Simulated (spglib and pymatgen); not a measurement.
**La4Pb3: a form to analyse**

Space group I-43d (No. 220); a = 9.926 Å, b = 9.926 Å, c = 9.926 Å, α = 90.00°, β = 90.00°, γ = 90.00°

```json
[
 {"atom": "La", "site": "16c", "symmetry": ".3.", "x": "0.1814", "y": "0.1814", "z": "0.1814"},
 {"atom": "Pb", "site": "12b", "symmetry": "-4..", "x": "0.1250", "y": "0.5000", "z": "0.2500"}
]
```

**Question.** Compute the powder pattern for Cu Kα radiation (λ = 1.54184 Å).

**Answer.** Simulated powder pattern, Cu Kα, λ = 1.54184 Å (kinematic, ideal powder, no thermal factors, no anomalous dispersion; the 30 strongest lines at most, above 1 %, up to 2θ = 90°):

| 2θ (°) | d (Å) | I/Imax (%) | hkl |
|---|---|---|---|
| 21.93 | 4.052 | 16 | (211) |
| 28.44 | 3.139 | 100 | (310) |
| 33.79 | 2.653 | 61 | (321) |
| 40.65 | 2.220 | 21 | (420) |
| 42.73 | 2.116 | 15 | (332) |
| 44.73 | 2.026 | 12 | (422) |
| 46.66 | 1.947 | 22 | (431)+(510) |
| 50.35 | 1.812 | 2.5 | (521) |
| 52.13 | 1.755 | 1.2 | (440) |
| 57.21 | 1.610 | 32 | (532)+(611) |
| 58.84 | 1.569 | 11 | (620) |
| 60.44 | 1.532 | 14 | (541) |
| 63.57 | 1.463 | 2.7 | (631) |
| 65.11 | 1.433 | 6.9 | (444) |
| 68.12 | 1.376 | 4.9 | (640) |
| 69.60 | 1.351 | 22 | (721)+(633) |
| 71.07 | 1.326 | 5.3 | (642) |
| 75.40 | 1.261 | 5.0 | (651)+(732) |
| 81.05 | 1.186 | 4.0 | (653) |
| 82.45 | 1.170 | 3.4 | (822)+(660) |
| 83.84 | 1.154 | 11 | (743)+(750) |
| 86.62 | 1.124 | 4.5 | (752) |
| 88.00 | 1.110 | 1.2 | (840) |

The structure is the DFT-relaxed one (GGA, GGA+U or r2SCAN) of Materials Project entry mp-571336. Analysis: spglib and pymatgen, 0.01 Å.
